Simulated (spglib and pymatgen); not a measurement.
Space group P4/mmm (No. 123); a = b = 3.910 Å, c = 11.314 Å, α = β = γ = 90.00°

| atom | site | symmetry | x | y | z |
|---|---|---|---|---|---|
| Rb | 1d | 4/mmm | 0.5000 | 0.5000 | 0.5000 |
| La | 1c | 4/mmm | 0.5000 | 0.5000 | 0.0000 |
| Ta | 2g | 4mm | 0.0000 | 0.0000 | 0.2037 |
| O | 1a | 4/mmm | 0.0000 | 0.0000 | 0.0000 |
| O | 4i | 2mm. | 0.0000 | 0.5000 | 0.1656 |
| O | 2g | 4mm | 0.0000 | 0.0000 | 0.3630 |

Q: How many optical modes are there at Γ, of which symmetry, and which show in IR and Raman spectra?

A: Point group 4/mmm, 11 atoms in the primitive cell, 33 modes. Γ = 3A1g + B1g + 4Eg + 6A2u + B2u + 7Eu. Acoustic: A2u + Eu. IR active: 5A2u + 6Eu. Raman active: 3A1g + B1g + 4Eg. Silent: B2u. (Labels as in phonopy's character tables, standard setting.)

Structure: Materials Project mp-541600, relaxed with DFT. Worked out with spglib and pymatgen to 0.01 Å.
